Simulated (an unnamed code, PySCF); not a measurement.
Gas-phase reaction in SMILES: CC(C)O [propan-2-ol] → [CH2]C(C)O + H atom (the C-H bond at the site shown breaks; other sites are not compared here)
Structures are relaxed separately at B3LYP-D3(BJ)/def2-TZVP in the unnamed code, one conformer each, not searched for the lowest.

Wanted: bond dissociation energy (enthalpy at 298 K, with B3LYP-D3(BJ) rigid-rotor harmonic-oscillator terms from PySCF), in kcal/mol. Correlated levels leave the core frozen unless marked. UHF or UKS for open shells. No spin-orbit coupling. Non-relativistic. Basis-set limits of correlation are two-point, X^-3; Hartree-Fock from the larger set. [CCSD(T)-MP2]/basis is that difference in the basis named.

Level to compare with: RI-MP2/CBS(cc-pVTZ,cc-pVQZ)+[CCSD(T)-MP2]/cc-pVDZ (unnamed code), 104.0 kcal/mol. It is a level with limits of its own, and the differences hold the functionals' basis error too.

**Question.** Rank these functionals by how close they come to RI-MP2/CBS(cc-pVTZ,cc-pVQZ)+[CCSD(T)-MP2]/cc-pVDZ, closest first: B3LYP/def2-TZVPD (unnamed code); r2SCAN0/def2-TZVPD (unnamed code); BLYP/def2-TZVPD (unnamed code).

**Answer.** B3LYP/def2-TZVPD (global hybrid, 100.0 kcal/mol, difference -4.0), BLYP/def2-TZVPD (GGA, 98.3 kcal/mol, difference -5.7), r2SCAN0/def2-TZVPD (hybrid meta-GGA, 97.2 kcal/mol, difference -6.8)
